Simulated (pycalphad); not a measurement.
# Effect of Cu content in Al-Cu-Li

Computed with pycalphad from the COST 507 light-alloy database (1999), at 1 atm. The database dates from 1999; later assessments differ in places, in temperatures and in the compounds included. Amounts are mole fractions of atoms.

### Question
One of these alloys has its liquidus at 647 °C, its solidus at 552 °C, and holds FCC_A1 0.93, ALCU_THETA 0.04, ALCULI_TB 0.03 at 207 °C. Which?
A) Al-19.32Cu-0.06415Li (wt.%)
B) Al-5.264Cu-0.06998Li (wt.%)
C) Al-10.24Cu-0.06792Li (wt.%)
D) Al-6.955Cu-0.06928Li (wt.%)
E) Al-24.84Cu-0.06185Li (wt.%)

### Answer
B, Al-5.264Cu-0.06998Li (wt.%). The others: Al-6.955Cu-0.06928Li (wt.%), liquidus 642, solidus 546; Al-10.24Cu-0.06792Li (wt.%), liquidus 633, solidus 546; Al-19.32Cu-0.06415Li (wt.%), liquidus 605, solidus 545; Al-24.84Cu-0.06185Li (wt.%), liquidus 585, solidus 545

Database names, with the compositions (at.%) that they take in these runs: ALCU_THETA: Al 67 Cu 32; ALCULI_TB: Al 60 Cu 32 Li 8. FCC_A1 is fcc.
